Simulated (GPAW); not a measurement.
## Converging the k-point mesh at a smearing width of 0.05 eV: Pd (Fm-3m, 1 atom in the cell)

```yaml
crystal:
  lattice:
    - [0.00000, 1.95084, 1.95084]
    - [1.95084, 0.00000, 1.95084]
    - [1.95084, 1.95084, 0.00000]
  atoms:
    - { symbol: Pd, position: [0.00000, 0.00000, 0.00000] }
```

Method of the run: PBE, GPAW PAW datasets PBE (gpaw-data 1.0.1) (plane waves; GPAW).

Base settings: mode = pw; ecut = 600 eV; xc = PBE; kpts = 10 10 10; mesh shift (steps) = 0 0 0; occupations.name = fermi-dirac; occupations.width = 0.1 eV; nbands = -9; convergence.density = 1e-05 e/electron; convergence.energy = 1e-05 eV/electron.

In this ladder: occupations.width = 0.05 eV.

The count of work is k-points × plane waves × bands × iterations; it is no time. Core times come from one kind of shared machine, to one figure; runs under 30 s give none.

The starting cell has typed, rounded lattice constants, without a prior relaxation at this level. Its lattice was rescaled by up to half a per cent. Spin polarisation is off. In the base run, with a pressure of about 6 GPa the cell is away from its equilibrium volume at this level.

Steps (kpts): 5 5 5; 6 6 6; 7 7 7; 9 9 9; 11 11 11; 13 13 13; 16 16 16; 19 19 19; 23 23 23; 28 28 28; 34 34 34.

Task: What is the coarsest kpts that holds the free energy within 2 meV/atom of the last step, with all finer ones?

Result: 16 16 16, at 0.14 of the last step's count of work; the step before is off by 3.4 meV/atom.

Task: What is the coarsest kpts that holds the pressure within 0.2 GPa of the last step, with all finer ones?

Result: 13 13 13, at 0.079 of the last step's count of work; the step before is off by 0.40 GPa.

| kpts | free energy less the last step's (meV/atom) | pressure (GPa) | count of work / last | core time / last (rough) |
|---|---|---|---|---|
| 5 5 5 | 148.55 | 8.21 | 0.014 | – |
| 6 6 6 | -9.31 | 4.44 | 0.019 | – |
| 7 7 7 | -9.15 | 6.45 | 0.021 | – |
| 9 9 9 | -5.22 | 5.39 | 0.036 | – |
| 11 11 11 | 13.31 | 6.16 | 0.053 | – |
| 13 13 13 | -3.42 | 5.85 | 0.079 | – |
| 16 16 16 | -0.01 | 5.88 | 0.14 | – |
| 19 19 19 | 1.42 | 5.89 | 0.23 | 0.3 |
| 23 23 23 | -0.27 | 5.73 | 0.41 | 0.3 |
| 28 28 28 | 0.63 | 5.78 | 0.64 | 0.6 |
| 34 34 34 | 0.00 | 5.75 | 1.0 | 1 |

Two neighbours can agree and both be off: 6 6 6 and 7 7 7 differ by 0.16 meV/atom in the free energy, yet lie about 9.1 meV/atom from the last step.
